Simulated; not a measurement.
DFT, PBE, plane waves, the program's default PAW files: K2SnS3, atoms displaced (from the phase in space group 2, mp-1120733) (S6K4Sn2), 12 atoms. Basis and mesh were picked for this test and aren't claimed converged.

| Quantity | Result |
|---|---|
| cell | 6.77, 7.49, 8.26 Å; 75.6, 73.1, 66.9° |
| distance to the nearest atom | 2.30 to 3.28 Å |
| task | md |
| k mesh | 4×2×2 |
| hamiltonian.xc | pbe |
| kind of files | paw |
| scf.occupations.method | fermi_dirac |
| scf.occupations.width | 0.05 eV |
| output.forces | true |
| md.timestep | 1 fs |
| md.n_steps | 12 |
| md.ensemble | nve |
| md.temperature | 300 K |
| md.initial_velocities | maxwell_boltzmann |
| md.seed | 7 |
| binding of workers (--pin) | off |
| k-point pools (--kpoint-pools) | 1 |
| memory maximum (--max-ram) | 8GiB |
| accuracy | medium (default) |
| basis.precision | auto (default) |
| basis.xc_grid | 2 (default) |
| scf.mixing.preconditioner | auto (default) |
| scf.convergence.dr2_threshold | 1.2e-08 (default) |
| scf.lower_state_search | light (default) |
| k-points after symmetry | 12 |
| bands at the start | 62 |
| electrons | 100 |
| plane waves at Γ | 7123 |
| cutoff (eV) | 420 |
| FFT grid | 48×54×60 |
| symmetry operations | 1 |

One run each.

All on 4 threads. Base settings, kept where nothing else is said: scf.eigensolver.kind = auto (default), scf.mixing.algorithm = auto (default) (md.density_extrapolation not set). The settings tried:
- md.density_extrapolation = transplant
- scf.mixing.algorithm = broyden
- md.density_extrapolation = none
- scf.mixing.algorithm = anderson
- scf.eigensolver.kind = davidson
- the base settings
- md.density_extrapolation = second_order

Problem. Predict which of these converge in the fewest SCF iterations (all cycles of the run, searches included).

Solution. Fewest SCF iterations (all cycles of the run, searches included): md.density_extrapolation = second_order (40). Most among those that reach the base run's result: md.density_extrapolation = none (103). All converged.

```tsv
setting	SCF iterations (all cycles of the run, searches included)	applications of H to a band	end
md.density_extrapolation = second_order	40	91954	converged
the base settings	56	98888	converged
scf.mixing.algorithm = broyden	57	101388	converged
scf.mixing.algorithm = anderson	57	103940	converged
scf.eigensolver.kind = davidson	59	152221	converged
md.density_extrapolation = transplant	67	116706	converged
md.density_extrapolation = none	103	166632	converged
```

An iteration's cost differs between solvers, so these counts don't give the time.

Keys are those of the program.
